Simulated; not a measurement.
A self-consistent single point of InAs (R3m, 2 atoms in the cell) with the unnamed code.

Method: LDA (PW92), default PAW files made with PBE (plane waves; the unnamed code).

```xyz
2
Lattice="0.0000 3.0209 3.0209 3.0209 0.0000 3.0209 3.0209 3.0209 0.0000" Properties=species:S:1:pos:R:3 pbc="T T T"
In     0.0289     0.0289     0.0289
As     1.5105     1.5105     1.5105
```

Reference input (self-consistent single point, DFT, LDA (PW92), plane waves, default PAW files made with PBE): basis.ecutwfc = 420 eV; kpoints.mp_grid.grid = 7 7 7; hamiltonian.xc = lda; hamiltonian.pseudopotentials = {kind: paw} (the program's default PAW files); scf.occupations.method = fermi_dirac; scf.occupations.width = 0.05 eV. This run's input differs from it in these lines:

Input for the unnamed code:
```diff
@@ -12,3 +12,3 @@
 kpoints:
-  mp_grid: { grid: [7, 7, 7] }
+  mp_grid: { grid: [12, 12, 12] }
 hamiltonian:
@@ -17,3 +17,3 @@
 scf:
-  occupations: { method: fermi_dirac, width: 0.05 }
+  occupations: { method: fermi_dirac, width: 0.3 }
 output:
```

Log, with long lists cut:

```
SCF iter   1: F=—  HF=-10231.260082 eV  |F-HF|=—  |Δ(HF+E_count)|=         —  Δρ=7.36e-3  dr2=2.57e-2  ethr=1.77e-3  ⟨swp⟩=5.1  Hψ=16060  notcnv=0
all-band conjugate gradients solve this SCF's bands
preconditioner: auto → Kerker (q_TF=auto, 2.437 Å⁻¹)
SCF iter   2: F=—  HF=-10231.253305 eV  |F-HF|=—  |Δ(HF+E_count)|=   6.78e-3  Δρ=3.97e-3  dr2=8.67e-3  ethr=9.18e-5  ⟨swp⟩=1.3  Hψ=5412  notcnv=0
   [... lines left out ...]
SCF iter   5: F=—  HF=-10231.250941 eV  |F-HF|=—  |Δ(HF+E_count)|=   6.03e-7  Δρ=1.45e-4  dr2=2.52e-5  ethr=4.43e-7  ⟨swp⟩=2.0  Hψ=4536  notcnv=0
SCF iter   6: F=—  HF=-10231.250943 eV  |F-HF|=—  |Δ(HF+E_count)|=   1.31e-6  Δρ=5.11e-5  dr2=2.09e-6  ethr=8.98e-8  ⟨swp⟩=2.0  Hψ=6240  notcnv=0
SCF iter   7: F=—  HF=-10231.250942 eV  |F-HF|=—  |Δ(HF+E_count)|=   2.35e-7  Δρ=1.60e-5  dr2=1.27e-7  ethr=7.48e-9  ⟨swp⟩=2.0  Hψ=6240  notcnv=0
SCF iter   8: F=-10231.250942 eV  HF=-10231.250942 eV  |F-HF|=1.59e-9  |Δ(HF+E_count)|=   6.46e-8  Δρ=3.49e-6  dr2=6.84e-9  ethr=3.57e-10  ⟨swp⟩=4.0  Hψ=12214  notcnv=0
SCF 1 converged in 8 iterations: F = -10231.250942 eV  dr2 = 6.84e-9
Free energy (F): -10231.250942 eV
Internal energy: -10231.190237 eV  (E = F + TS)
E sigma→0 (E₀):  -10231.220590 eV
Entropy (-TS):   -0.060705 eV (-30.352 meV/atom)
Fermi energy:    7.997015 eV
--- Forces (eV/Å), atoms counted from 1 ---
  atom   1  In    -0.23216317    -0.23216317    -0.23216317
  atom   2  As     0.23216166     0.23216166     0.23216166
--- Stress (GPa, compression-positive) ---
       -0.200273       0.712892       0.712892
        0.712892      -0.200273       0.712892
        0.712892       0.712892      -0.200273
  P = ⅓ Tr σ = -0.2003 GPa (-2.003 kbar)
  The stress holds the Pulay correction. Without it, at fixed plane waves, as pw.x and ABINIT print it: P = -0.2272 GPa
```

The run converged in 8 iterations. Against the reference run the free energy falls by 12.0 meV/atom, the pressure goes from -0.38 to -0.20 GPa and the largest force hardly changes (0.407 to 0.402 eV/Å).

The starting cell has typed, rounded lattice constants, without a prior relaxation at this level. Its lattice was rescaled by up to half a per cent. One atom was moved a little off its site on purpose. The unnamed code's pressure includes its estimate of the finite-basis (Pulay) stress. The run gives no clean gap (levels at the Fermi energy touch, overlap or are partly filled at this smearing), which alone does not show that the compound is a metal.
